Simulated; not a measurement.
# Direct or indirect: MgIBr sheet (P3m1)

```
I Br Mg
1.0
     4.05736    0.00000    0.00000
     2.02868    3.51378    0.00000
     0.00000    0.00000   30.27410
I Br Mg
1 1 1
Direct
  0.33333 0.33333 0.37071
  0.00000 0.00000 0.26600
  0.66667 0.66667 0.31366
```

Method: PBE, independent particles, without spin-orbit coupling, line width 0.05 eV (Gaussian). The band structure gives a fundamental gap of 3.56 eV. The spectrum of vertical transitions near the edge:

```csv
E (eV),"absorbance (%), E ∥ xy"
3.12,0.00
3.24,0.00
3.36,0.00
3.48,0.02
3.60,0.61
3.72,0.68
3.84,0.64
3.96,0.60
4.08,0.58
4.20,0.56
4.32,0.55
4.44,0.94
4.56,3.01
4.68,3.11
4.80,3.46
```

(1) Is the gap direct or indirect, and about where do vertical transitions set in?

Results:

(1) Direct: the band path has its least direct gap at the fundamental one, 3.56 eV, and the curves rise from there. Lines are broadened by 0.05 eV, which spreads the edge.

Note: cells built here by substitution need not match a known phase.

What the underlying runs cost (PBE, MgIBr, 3 atoms, cutoff 420 eV), all on 4 threads of AMD EPYC 9R45 (Zen 5), shared host:

| run | k-mesh | dense mesh | wall time |
| --- | --- | --- | --- |
| cell relaxation | 7×7×1 | – | 5.7 s |
| SCF and bands | 8×8×1 | – | 4.2 s |
| SCF and optical response | 8×8×1 | 15×15×1 | 25 s |

[Logs are printed without paths, hosts, clocks, repeated set-up lines and the standing remarks that a program may print on its own settings, such as how far it seeks lower states.]
